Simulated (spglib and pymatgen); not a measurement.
Space group Pnma (No. 62); a = 9.9665 Å, b = 3.0306 Å, c = 4.6041 Å, α = 90.00°, β = 90.00°, γ = 90.00°

```csv
atom,site,symmetry,x,y,z
Fe,4c,.m.,0.3568,0.2500,0.0574
H,4c,.m.,0.0899,0.2500,0.0992
O,4c,.m.,0.0559,0.2500,0.3021
O,4c,.m.,0.1952,0.2500,0.8069
```

In the conventional cell, repeated periodically, the H atom at (0.0899, 0.2500, 0.0992) of the first cell is replaced by Sc; no atom relaxes.

Task: What space group results, and how do the sites split?

Result: Monoclinic, point group m (order 2, from 8), Pearson symbol mP16. Geometry alone; nothing is said of energy. Sites in one of the equivalent settings:

Space group Pm (No. 6); a = 4.604 Å, b = 3.031 Å, c = 9.967 Å, α = β = γ = 90.00°

| atom | site | symmetry | x | y | z |
|---|---|---|---|---|---|
| Fe | 1a | m | 0.5574 | 0.0000 | 0.1432 |
| Fe | 1b | m | 0.4426 | 0.5000 | 0.8568 |
| Fe | 1b | m | 0.0574 | 0.5000 | 0.3568 |
| Fe | 1a | m | 0.9426 | 0.0000 | 0.6432 |
| H | 1a | m | 0.5992 | 0.0000 | 0.4101 |
| H | 1b | m | 0.4008 | 0.5000 | 0.5899 |
| Sc | 1b | m | 0.0992 | 0.5000 | 0.0899 |
| H | 1a | m | 0.9008 | 0.0000 | 0.9101 |
| O | 1a | m | 0.8021 | 0.0000 | 0.4440 |
| O | 1b | m | 0.1979 | 0.5000 | 0.5559 |
| O | 1b | m | 0.3021 | 0.5000 | 0.0559 |
| O | 1a | m | 0.6979 | 0.0000 | 0.9441 |
| O | 1b | m | 0.6931 | 0.5000 | 0.6952 |
| O | 1a | m | 0.3069 | 0.0000 | 0.3048 |
| O | 1a | m | 0.1931 | 0.0000 | 0.8048 |
| O | 1b | m | 0.8069 | 0.5000 | 0.1952 |

The structure is the DFT-relaxed one (GGA, GGA+U or r2SCAN) of Materials Project entry mp-605437. (spglib and pymatgen; tolerance 0.01 Å.)
